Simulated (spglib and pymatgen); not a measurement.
# Ag6SnSb in Pmm2

```cif
data_Ag6SbSn
_chemical_formula_sum 'Ag6 Sn1 Sb1'
_space_group_name_H-M_alt 'Pmm2'
_space_group_IT_number 25
_space_group_name_Hall 'P 2 -2'
_cell_length_a 4.80520
_cell_length_b 6.02457
_cell_length_c 5.30287
_cell_angle_alpha 90.000
_cell_angle_beta 90.000
_cell_angle_gamma 90.000
loop_
_atom_site_label
_atom_site_type_symbol
_atom_site_symmetry_multiplicity
_atom_site_Wyckoff_symbol
_atom_site_fract_x
_atom_site_fract_y
_atom_site_fract_z
_atom_site_occupancy
Ag1 Ag 2 h 0.50000 0.24600 0.83981 1
Ag2 Ag 2 g 0.00000 0.24733 0.15720 1
Ag3 Ag 1 b 0.00000 0.50000 0.68030 1
Ag4 Ag 1 c 0.50000 0.00000 0.33028 1
Sn1 Sn 1 a 0.00000 0.00000 0.66571 1
Sb1 Sb 1 d 0.50000 0.50000 0.32968 1
```

Decompose the zone-centre vibrations into irreducible representations and say which are IR or Raman active.

Point group mm2, 8 atoms in the primitive cell, 24 modes. Γ = 8A1 + 2A2 + 6B1 + 8B2. Acoustic: A1 + B1 + B2. IR active: 7A1 + 5B1 + 7B2. Raman active: 7A1 + 2A2 + 5B1 + 7B2. Silent: none. (Labels as in phonopy's character tables, standard setting.)

Which tensor components does the point group allow?


```
Quantity                                                                               Result
------------------------  -------------------------------------------------------------------
Point group                                                                               mm2
Centre of inversion                                                                        no
Chiral (Sohncke) group                                                                     no
Spontaneous polarisation                                                allowed, components z
Dielectric tensor                                       3 independent; non-zero ε11, ε22, ε33
Piezoelectric tensor                          5 independent; non-zero d15, d24, d31, d32, d33
Elastic tensor            9 independent; non-zero C11, C12, C13, C22, C23, C33, C44, C55, C66
```

(Cartesian frame: a along x, b in the xy plane; Voigt indices.)

Structure: Materials Project mp-1229118, relaxed with DFT. By spglib and pymatgen, symprec 0.01 Å.
